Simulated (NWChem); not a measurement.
```json
[
 {"": "A", "SMILES": "O=[CH][GeH]([Cl])[Cl]", "formula": "CH2Cl2GeO", "geometry optimised at": "PBE-D3(BJ)/def2-SVP"},
 {"": "B", "SMILES": "[F][Hf]([Cl])=[NH]", "formula": "HfNHClF", "geometry optimised at": "PBE0/def2-SVP"},
 {"": "C", "SMILES": "[Au]([O]C)<-[OH2]", "formula": "CH5AuO2", "geometry optimised at": "PBE0/def2-SVP"},
 {"": "D", "SMILES": "[OH][Ga]([F])[Br]", "formula": "GaHOBrF", "geometry optimised at": "PBE0/def2-SVP"}
]
```

Problem. Rank by dipole moment, lowest first, as NWChem gives it at PBE/def2-SVP; def2 core potentials past Kr. Flexible species stand in one conformer each, which need not be the lowest.

Solution. A (0.45 D), D (1.14 D), B (3.43 D), C (5.69 D)
